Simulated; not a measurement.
A run for the program: R-PBE/def2-TZVPP on C4H8O (SMILES CC(C)C=O).

Input for the program:
```yaml
crystal:
  periodic: [false, false, false]
  atoms:
    - {symbol: C, position_ang: [-1.30700178, -0.44290598, -0.25827293]}
    - {symbol: C, position_ang: [0.07589645, 0.20782789, -0.37883850]}
    - {symbol: C, position_ang: [1.18586816, -0.74798153, 0.07365392]}
    - {symbol: C, position_ang: [0.11519649, 1.45413277, 0.47113502]}
    - {symbol: O, position_ang: [0.30544267, 2.57052686, 0.06596153]}
    - {symbol: H, position_ang: [-1.34429243, -1.36043150, -0.84751326]}
    - {symbol: H, position_ang: [-1.52742252, -0.70512662, 0.77966663]}
    - {symbol: H, position_ang: [-2.09376940, 0.22317153, -0.61522342]}
    - {symbol: H, position_ang: [0.25127245, 0.51791243, -1.41096480]}
    - {symbol: H, position_ang: [2.17268480, -0.29878221, -0.04672570]}
    - {symbol: H, position_ang: [1.06225858, -1.02242900, 1.12439020]}
    - {symbol: H, position_ang: [1.15558185, -1.66612951, -0.51501078]}
    - {symbol: H, position_ang: [-0.05171532, 1.27021488, 1.55774208]}
basis:
  gaussian:
    orbitals: def2-TZVPP
hamiltonian:
  xc: {name: PBE}
scf: {lower_state_search: off}
```

Output:

```
WARN dft: RAYON_NUM_THREADS=1 ignored (pool sized by the plan → 1); use --threads N
Functional definition: PBE
these checks for a lower state are left out or cut short: stability, starts, cluster_reference, orbital_swaps, neighbouring_geometries, increment
integrals: 0.18 GiB planned
1343 factors; their error is unknown
mean field: 1.45 GiB planned
mean field evaluation 1: about -6304.4320 eV, gradient 8.3e1 eV
mean field evaluation 2: about -6279.6922 eV, gradient 1.3e2 eV
mean field evaluation 4: about -6319.1311 eV, gradient 2.0e1 eV
mean field evaluation 8: about -6319.8461 eV, gradient 2.2e-1 eV
mean field evaluation 16: about -6319.8097 eV, gradient 4.0e-4 eV
mean field -6319.80971338 eV, -232.2487232459 hartree, gradient 3.3e-6 eV, S^2 0.000000; 0 other end points of the search recorded, 0 dependent functions left out
reference -6319.80975637 eV, -232.2487248255 hartree; 20, 20 occupied and 247, 247 virtual orbitals, 1343 factors
Total energy: -6319.80975637 eV, -232.2487248255 hartree
Checks for a lower state left out: stability, starts, cluster_reference, orbital_swaps, neighbouring_geometries, increment
```

Self-consistency was reached.

Cost: very roughly 4 core-seconds.
